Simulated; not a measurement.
# Gaps and decay in KF/AgCl stacks, part 3 of 3

Wanted: band edges and complex bands along the stacking of KF/AgCl. The crystals are KF rock salt(001) and AgCl rock salt(001), on a common net of side 3.833 Å (+0.0 % and -3.4 % against typed lattice constants near PBE's). Layer spacings come from each crystal relaxed along the normal on that net, and the joins take the mean spacing. The stacks are then relaxed. The first steps treat the bulk crystals alone. r2SCAN has lattice constants of its own, so the true strain differs.

r2SCAN DFT, plane waves, PAW files (the session's first sound run).

So far, gap on path (eV): step 3 (the bulk crystal and its band edges, strain 0.0001, crystal KF rock salt(001)) 6.71; step 5 (the bulk crystal and its band edges, strain -0.0337, crystal AgCl rock salt(001)) 1.32; step 7 (band edges of the superlattice, atomic layers of each crystal 4×4, k-mesh 6×6×2) 1.54; step 10 (band edges of the superlattice, atomic layers of each crystal 1×2, k-mesh 6×6×4) 1.70.

### 13. Band edges of the superlattice, atomic layers of each crystal 3×3, k-mesh 6×6×2

File input.yaml:

```yaml
crystal:
  lattice:
    - [3.833, 0.0, 0.0]
    - [0.0, 3.833, 0.0]
    - [0.0, 0.0, 16.4687084816]
  atoms:
    - { symbol: F, position: [0.0, 0.0, 0.0003940858] }
    - { symbol: K, position: [0.5, 0.5, 0.0047767936] }
    - { symbol: F, position: [0.5, 0.5, 0.1603279674] }
    - { symbol: K, position: [0.0, 0.0, 0.1603279674] }
    - { symbol: F, position: [0.0, 0.0, 0.320261849] }
    - { symbol: K, position: [0.5, 0.5, 0.3158791412] }
    - { symbol: Cl, position: [0.5, 0.5, 0.4940534077] }
    - { symbol: Ag, position: [0.0, 0.0, 0.483401502] }
    - { symbol: Cl, position: [0.0, 0.0, 0.6603279674] }
    - { symbol: Ag, position: [0.5, 0.5, 0.6603279674] }
    - { symbol: Cl, position: [0.5, 0.5, 0.8266025272] }
    - { symbol: Ag, position: [0.0, 0.0, 0.8372544328] }
kpoints:
  mp_grid: { grid: [6, 6, 2] }
  band_path: { path: [VBM, CBM], npoints: 24 }
scf:
  occupations: { method: fixed }
  max_iter: 120
hamiltonian:
  xc: r2scan
output:
  eigenvalues: true
  write_potential: true
  write_density: true
  volumetric_format: npy
```

Started as:

```sh
dft run input.yaml --threads 4 --pin off --max-ram 10240MiB --backend cpu --events-out ev --progress --plain --runs-dir out
```

Run time: 63 s. Hardware: 4 threads of Arm Neoverse V2, shared host; peak memory 1.3 GiB.

The electronic bands at the labelled points (eV, zero at the Fermi level (highest filled level under fixed occupations); v1 is the highest filled band, c1 the lowest empty one):

```
  point     v4     v3     v2     v1    c1    c2    c3    c4
    VBM  -0.78  -0.48  -0.42   0.00  4.58  4.75  4.97  5.27
halfway  -1.37  -1.36  -1.10  -0.98  2.95  3.32  4.23  5.04
    CBM  -2.27  -2.27  -2.03  -1.77  1.42  2.30  3.18  4.11
```

The searched edges give 1.42 eV, as on the mesh.

For the gap on path, step 7 gave 1.54 eV; this run, with 12 atoms and atomic layers of each crystal 3×3, gives 1.42 eV.

### 14. Minibands and complex bands along the stacking, atomic layers of each crystal 3×3

This step: r2SCAN DFT, plane waves, PAW files; complex bands by layer matching along the plane's normal.

Edit input.yaml of step 13 so:

```diff
@@ -20,3 +20,2 @@
   mp_grid: { grid: [6, 6, 2] }
-  band_path: { path: [VBM, CBM], npoints: 24 }
 scf:
@@ -28,4 +27,6 @@
   eigenvalues: true
-  write_potential: true
-  write_density: true
-  volumetric_format: npy
+  transmission:
+    leads: [[0, 0]]
+    kpoints: [[0.0, 0.0], [0.0, -0.5]]
+    e_range: [-1.5, 2.92]
+    de: 0.06
```

Wall time 24 s (4 threads); peak memory 1.3 GiB.

Lower lead, k parallel (0, 0); values up to 1.094 1/Å, a degenerate pair printed once or twice; energies at which all values exceed this have no row. Im kz of the slowest decaying states against energy, zero at the highest filled level on the SCF mesh:

```
energy (eV)  decay 1 (Å⁻¹)  decay 2 (Å⁻¹)  decay 3 (Å⁻¹)  decay 4 (Å⁻¹)
      -1.50          0.330          0.474          0.788          0.807
      -1.32          0.384          0.537          0.821          0.823
      -1.14          0.435          0.584          0.835          0.849
      -0.96          0.499          0.562          0.845          0.873
      -0.78          0.493          0.559          0.853          0.894
      -0.60          0.454          0.587          0.859          0.913
      -0.42          0.431          0.605          0.865          0.929
      -0.30          0.418          0.617          0.868          0.939
      -0.12          0.401          0.638          0.871          0.950
       0.00          0.390          0.656          0.873          0.938
       0.06          0.385          0.667          0.874          0.929
       0.24          0.368          0.723          0.875          0.876
       0.42          0.349          0.735          0.866          0.876
       0.60          0.328          0.667          0.877          0.932
       0.78          0.303          0.632          0.876          0.964
       0.96          0.272          0.608          0.875          0.983
       1.14          0.230          0.588          0.873          0.996
       1.32          0.161          0.570          0.871           1.01
       1.50         0.0878          0.553          0.869           1.01
       1.68          0.157          0.537          0.865           1.02
       1.80          0.163          0.526          0.863           1.02
       1.98          0.149          0.510          0.859           1.02
       2.16         0.0916          0.493          0.854           1.02
       2.34         0.0854          0.474          0.849           1.02
       2.52          0.158          0.452          0.844           1.02
       2.70          0.186          0.426          0.838           1.02
       2.88          0.200          0.391          0.832           1.01
```

At the listed wavevectors the last open channel is at -0.78 eV and the next at +1.44 eV on the grid, wider than the gap, since narrow bands can fall between grid energies. At +0.72 eV, the grid energy nearest the filling level (the middle of the gap on the SCF mesh), the slowest state at the listed wavevectors decays with κ = 0.312 Å⁻¹, its amplitude falling by e over 3.2 Å.

### 15. A check of the settings

This step: r2SCAN DFT, plane waves, PAW files; complex bands by layer matching along the plane's normal; changed: accuracy = "yes please".

This run repeats an earlier one, its twin (the minibands run), with one setting changed (accuracy; files written aside). The setting was drawn as a possible misstep, on purpose.

Edit input.yaml of step 14 so:

```diff
@@ -32 +32,2 @@
     de: 0.06
+accuracy: "yes please"
```

It took 0.02 s on 4 threads; peak memory 0.022 GiB.

The run ended with an error.

The program's message: “Error: YAML parse error: error: line 33 column 1: unknown variant `yes please`, expected one of low, medium, high”

The change that led to it: accuracy = "yes please".

### 16. Results

```json
{"gap, 4+4 layers": "1.54 eV", "gap, 1+2 layers": "1.70 eV", "gap, 3+3 layers": "1.42 eV", "least decay at +0.78 eV, listed points, 4+4 layers": "0.328 Å⁻¹", "least decay at +0.88 eV, listed points, 1+2 layers": "0.282 Å⁻¹", "least decay at +0.72 eV, listed points, 3+3 layers": "0.312 Å⁻¹"}
```

**Reading.** The gap is smallest for 3+3 layers and largest for 1+2, a spread of 0.28 eV (1.42 to 1.70 eV). Both layers differ between these two. r2SCAN still narrows gaps, if less than LDA and GGA do.

[Logs are printed without paths, hosts, clocks, repeated set-up lines and the standing remarks that a program may print on its own settings, such as how far it seeks lower states.]

[Hosts, paths, dates, database ids (printed as entryN), source tags and the programs' standing remarks are cut or masked in the printed files.]
